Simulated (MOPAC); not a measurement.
MOPAC input (PM6):

```
PM6 PRECISE GNORM=0.05 LET XYZ UHF MS=0.5 GEO-OK AUX(PRECISION=9) THREADS=1
C4H10N

C    -0.47405395 1    1.39894466 1   -0.52796361 1
C    -0.38599760 1   -0.11682684 1   -0.36366009 1
C    -1.69857906 1   -0.70324892 1    0.15235700 1
C     0.77242340 1   -0.49729897 1    0.55823938 1
N     2.04993320 1   -0.10331456 1    0.03528619 1
H     0.47302132 1    1.80536197 1   -0.88334974 1
H    -0.71205540 1    1.87670751 1    0.42747603 1
H    -1.25512898 1    1.67197360 1   -1.24004050 1
H    -0.16764896 1   -0.55589574 1   -1.34301878 1
H    -1.64837683 1   -1.79156365 1    0.23414033 1
H    -2.52648541 1   -0.45563346 1   -0.51416390 1
H    -1.94133398 1   -0.30465751 1    1.14173879 1
H     0.77057344 1   -1.58650621 1    0.73666695 1
H     0.61509119 1   -0.05136855 1    1.55677763 1
H     2.76005442 1   -0.37463558 1    0.72293372 1
```

Output:

```
 *******************************************************************************
 **                                                                           **
 **                              MOPAC v23.2.5                                **
 **                                                                           **
 *******************************************************************************
 ** MOPAC's Digital Object Identifier: https://doi.org/10.5281/zenodo.6511958 **
 **                                                                           **
 ** Please cite the open-source release paper for use of this MOPAC version:  **
 ** J. E. Moussa and J. J. P. Stewart (2026)                                  **
 ** MOPAC: An open-source semiempirical molecular orbital program             **
 ** J. Open Source Softw., 11(119), 8025, https://doi.org/10.21105/joss.08025 **
 *******************************************************************************

                              PM6 CALCULATION RESULTS

 *******************************************************************************
 *  PM6        - The PM6 Hamiltonian to be used
 *  GEO-OK     - OVERRIDE INTERATOMIC DISTANCE AND OTHER SAFETY CHECKS
 *  UHF        - UNRESTRICTED HARTREE-FOCK CALCULATION
 *  MS=        - IN MECI, MAGNETIC COMPONENT OF SPIN =  0.5
 *  LET        - OVERRIDE SOME SAFETY CHECKS
 *  PRECISE    - TIGHTER CRITERIA TO BE USED
 *  XYZ        - CARTESIAN COORDINATE SYSTEM TO BE USED
 *  GNORM      - EXIT WHEN GRADIENT NORM DROPS BELOW 0.050
 *  AUX        - OUTPUT AUXILIARY INFORMATION
 *******************************************************************************
PM6 PRECISE GNORM=0.05 LET XYZ UHF MS=0.5 GEO-OK AUX(PRECISION=9) THREADS=1
 C4H10N

   ATOM   CHEMICAL          X               Y               Z
  NUMBER   SYMBOL      (ANGSTROMS)     (ANGSTROMS)     (ANGSTROMS)

     1       C         -0.47405395  *   1.39894466  *  -0.52796361  *
     2       C         -0.38599760  *  -0.11682684  *  -0.36366009  *
     3       C         -1.69857906  *  -0.70324892  *   0.15235700  *
     4       C          0.77242340  *  -0.49729897  *   0.55823938  *
     5       N          2.04993320  *  -0.10331456  *   0.03528619  *
     6       H          0.47302132  *   1.80536197  *  -0.88334974  *
     7       H         -0.71205540  *   1.87670751  *   0.42747603  *
     8       H         -1.25512898  *   1.67197360  *  -1.24004050  *
     9       H         -0.16764896  *  -0.55589574  *  -1.34301878  *
    10       H         -1.64837683  *  -1.79156365  *   0.23414033  *
    11       H         -2.52648541  *  -0.45563346  *  -0.51416390  *
    12       H         -1.94133398  *  -0.30465751  *   1.14173879  *
    13       H          0.77057344  *  -1.58650621  *   0.73666695  *
    14       H          0.61509119  *  -0.05136855  *   1.55677763  *
    15       H          2.76005442  *  -0.37463558  *   0.72293372  *

          CARTESIAN COORDINATES

    NO.       ATOM           X           Y           Z

     1         C         -0.4741      1.3989     -0.5280
     2         C         -0.3860     -0.1168     -0.3637
     3         C         -1.6986     -0.7032      0.1524
     4         C          0.7724     -0.4973      0.5582
     5         N          2.0499     -0.1033      0.0353
     6         H          0.4730      1.8054     -0.8833
     7         H         -0.7121      1.8767      0.4275
     8         H         -1.2551      1.6720     -1.2400
[...]
   5    N        2.053711577    -0.277742153    -0.021796871
   6    H        0.460084604     1.842489031    -0.863957877
   7    H       -0.718208499     1.897661095     0.455009140
   8    H       -1.264476172     1.693673417    -1.211171001
   9    H       -0.123856478    -0.537923968    -1.366503064
  10    H       -1.647706175    -1.805211349     0.164938925
  11    H       -2.516376924    -0.447634653    -0.549375502
  12    H       -1.966231712    -0.351550438     1.121954675
  13    H        0.696558634    -1.579793340     0.860125184
  14    H        0.634578866     0.045818045     1.585608167
  15    H        2.763572826     0.031830598     0.630109273

           Empirical Formula: C4 H10 N  =    15 atoms

      MOLECULAR POINT GROUP   :   C1

          ALPHA EIGENVALUES
 -30.26475 -27.83231 -24.21754 -22.81970 -19.49877 -16.84666 -15.77224 -14.87199
 -14.63612 -13.49106 -13.10962 -12.36115 -11.93605 -11.66764 -10.81216 -10.67905
   3.38708   3.90715   4.29652   4.56063   5.20568   5.68530   5.72366   5.82372
   5.91410   6.05377   6.16667   6.42441   6.79026   6.99253

           BETA EIGENVALUES
 -29.37840 -27.15655 -24.20905 -22.28865 -19.38314 -16.52864 -15.36738 -14.78966
 -14.36626 -13.39956 -12.93479 -11.98061 -11.88536 -11.54840  -9.87012   0.58958
   3.87225   4.01427   4.39394   4.63653   5.32643   5.73736   5.75355   5.83011
   5.92292   6.05759   6.34400   6.66340   6.79500   6.99464

              NET ATOMIC CHARGES AND DIPOLE CONTRIBUTIONS

  ATOM NO.   TYPE          CHARGE      No. of ELECS.   s-Pop       p-Pop
    1          C          -0.501441        4.5014     1.08866     3.41278
    2          C           0.048257        3.9517     1.07953     2.87221
    3          C          -0.513653        4.5137     1.08986     3.42379
    4          C          -0.243860        4.2439     1.09894     3.14492
    5          N          -0.333272        5.3333     1.75641     3.57687
    6          H           0.160991        0.8390     0.83901
    7          H           0.148073        0.8519     0.85193
    8          H           0.151433        0.8486     0.84857
    9          H           0.132129        0.8679     0.86787
   10          H           0.150636        0.8494     0.84936
   11          H           0.156898        0.8431     0.84310
   12          H           0.152244        0.8478     0.84776
   13          H           0.167129        0.8329     0.83287
   14          H           0.131622        0.8684     0.86838
   15          H           0.192814        0.8072     0.80719
 DIPOLE           X         Y         Z       TOTAL
 POINT-CHG.    -1.100    -0.106     0.825     1.379
 HYBRID         0.025     0.268     1.199     1.229
 SUM           -1.075     0.162     2.024     2.298

          ATOMIC ORBITAL ELECTRON POPULATIONS

     Atom    s        px        py        pz
    1  C   1.08866   1.17921   1.06093   1.17264
    2  C   1.07953   0.89753   0.94239   1.03229
    3  C   1.08986   1.09820   1.15458   1.17100
    4  C   1.09894   0.95928   1.12740   1.05824
    5  N   1.75641   1.08732   1.06716   1.42239
    6  H   0.83901
    7  H   0.85193
    8  H   0.84857
    9  H   0.86787
   10  H   0.84936
   11  H   0.84310
   12  H   0.84776
   13  H   0.83287
   14  H   0.86838
   15  H   0.80719

                    (SZ)    =    0.500000
                    (S**2)  =    0.757428

          ATOMIC ORBITAL SPIN POPULATIONS

    Atom   Total    s     px     py     pz
         Atomic
    1  C -0.0003 -0.000  0.000 -0.000  0.000
    2  C  0.0253  0.004  0.011  0.002  0.008
    3  C -0.0019 -0.000 -0.001 -0.000 -0.000
    4  C -0.0819 -0.011 -0.043 -0.013 -0.015
    5  N  1.0422  0.026  0.103  0.854  0.060
    6  H -0.0001 -0.000
    7  H  0.0001  0.000
    8  H  0.0003  0.000
    9  H -0.0011 -0.001
   10  H  0.0001  0.000
   11  H  0.0004  0.000
   12  H  0.0001  0.000
   13  H  0.0550  0.055
   14  H  0.0104  0.010
   15  H -0.0486 -0.049

 **********************
 *                    *
 * JOB ENDED NORMALLY *
 *                    *
 **********************

 == MOPAC DONE ==
```

The geometry given is a B3LYP-D3(BJ)/def2-TZVP minimum.
